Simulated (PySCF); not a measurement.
Gas-phase reaction: N2 + 3 C4H10 (n-butane) → 2 (CH3)3N + 2 C3H6 (cyclic)

Method: PySCF energies plus ideal-gas RRHO corrections (1 bar). S°(298 K) at PBE0/def2-TZVP differs from the NASA 1993 table for C4H10 (n-butane) (-9 J/mol/K); whether the harmonic model or the table's entry is off was not settled. † marks an energy on the PBE0/def2-TZVP geometry and frequencies; other levels use their own. MP2 and CCSD(T) freeze the core. 6-31G* has spherical d functions here. All species are closed-shell singlets. B3LYP is the form with VWN-RPA correlation. MP2 isn't extrapolated to the basis-set limit; its ΔH°(298 K) is 465.5 kJ in def2-SVP and 438.8 kJ in def2-TZVPP. CCSD(T) isn't extrapolated to the basis-set limit. The harmonic model lacks anharmonicity and excited electronic states, which grow with temperature; levels with a mode under 35 cm⁻¹ are left out. Internal rotation in C4H10 (n-butane), (CH3)3N is treated as a harmonic vibration of one conformer, which makes the entropy rough.

ΔH° and ΔS° at 298 K: B3LYP/6-31G* 413 kJ, -43 J/K; BLYP/def2-TZVP† 424 kJ, -43 J/K; CCSD(T)/def2-SVP† 466 kJ, -43 J/K; HF/def2-TZVP† 478 kJ, -43 J/K; MP2/def2-SVP† 466 kJ, -43 J/K.

**Question.** With the heat capacities included, give log10 K (1 bar) at 500, 800, 1200, 1800, 2500 K from B3LYP/6-31G*, BLYP/def2-TZVP†, CCSD(T)/def2-SVP†, HF/def2-TZVP†, MP2/def2-SVP†.

**Answer.** 
| T (K) | B3LYP/6-31G* | BLYP/def2-TZVP† | CCSD(T)/def2-SVP† | HF/def2-TZVP† | MP2/def2-SVP† |
|---|---|---|---|---|---|
| 500 | -45.4 | -46.6 | -51.0 | -52.3 | -51.0 |
| 800 | -29.4 | -30.1 | -32.9 | -33.7 | -32.9 |
| 1200 | -20.5 | -21.0 | -22.8 | -23.3 | -22.8 |
| 1800 | -14.6 | -14.9 | -16.1 | -16.5 | -16.1 |
| 2500 | -11.3 | -11.6 | -12.4 | -12.7 | -12.4 |
